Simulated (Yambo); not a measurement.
Yambo run on a free-standing Lu2CCl2 monolayer (symmetry P-3m1, slab cell 21.0 Å high). The wavefunctions are norm-conserving PBEsol (Quantum ESPRESSO, 100 Ry, without SOC) ones on a 6×6×1 mesh (34 occupied bands); a = b = 3.5577 Å, c = 21.0000 Å, α = β = 90.00°, γ = 120.00°.

Yambo input:

```
rim_cut
gw0
dyson
el_el_corr
HF_and_locXC
ppa
em1d
rim_w
RandQpts= 1000000
RandGvec= 2 Ry
CUTGeo= "slab z"
EXXRLvcs= 100 Ry
VXCRLvcs= 400 Ry
Chimod= "HARTREE"
% BndsRnXp
 3 | 91 |
%
NGsBlkXp= 6 Ry
% LongDrXp
 1.0 | 1.0 | 0.0 |
%
RandGvecW= 1000 mRy
PPAPntXp= 27.2114 eV
% GbndRnge
 1 | 91 |
%
GTermKind= "BG"
DysSolver= "n"
ExtendOut
% QPkrange
 1 | 1 | 34 | 34 |
 4 | 4 | 34 | 35 |
%
```

k points by index: 1 = Γ, 4 = M.

The o-*.qp file then holds:

```
#    K-point    Band    Eo [eV]    E [eV]    E-Eo [eV]    Vxc [eV]    Vnlxc [eV]    Sc|Eo [eV]    Sc|E [eV]    dSc/dw|Eo [eV]    Re(Z)    Im(Z)
#
    1    34    0.000000    0.019084    0.019084    -15.59343    -17.76497    2.197022    2.190622    -9.246169    0.746373    -0.003045
    4    34    -0.134286    -0.154431    -0.020144    -15.37825    -17.69368    2.288263    2.295292    -9.375843    0.743728    -0.003030
    4    35    0.807344    1.399569    0.592225    -12.28067    -8.952006    -2.555083    -2.736435    -8.328207    0.765649    -0.003381
```
(The two width columns are left out.) Convergence of these settings isn't established.

Geometry relaxed with PBEsol.

This is a model layer cut from the bulk structure; whether it is stable on its own was not checked.
